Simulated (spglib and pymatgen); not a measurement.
# PrCdNi4 in F-43m

```cif
data_Cd4Ni16Pr4
_chemical_formula_sum 'Pr4 Cd4 Ni16'
_space_group_name_H-M_alt 'F-43m'
_space_group_IT_number 216
_space_group_name_Hall 'F -4 2 3'
_cell_length_a 7.09229
_cell_length_b 7.09229
_cell_length_c 7.09229
_cell_angle_alpha 90.000
_cell_angle_beta 90.000
_cell_angle_gamma 90.000
loop_
_atom_site_label
_atom_site_type_symbol
_atom_site_symmetry_multiplicity
_atom_site_Wyckoff_symbol
_atom_site_fract_x
_atom_site_fract_y
_atom_site_fract_z
_atom_site_occupancy
Pr1 Pr 4 d 0.75000 0.75000 0.75000 1
Cd1 Cd 4 b 0.50000 0.50000 0.50000 1
Ni1 Ni 16 e 0.12652 0.12652 0.12652 1
```

Question: How many optical modes are there at Γ, of which symmetry, and which show in IR and Raman spectra?

Answer: Point group -43m, 6 atoms in the primitive cell, 18 modes. Γ = A1 + E + T1 + 4T2. Acoustic: T2. IR active: 3T2. Raman active: A1 + E + 3T2. Silent: T1. (Labels as in phonopy's character tables, standard setting.)

The structure is the DFT-relaxed one (GGA, GGA+U or r2SCAN) of Materials Project entry mp-1077088. Worked out with spglib and pymatgen to 0.01 Å.
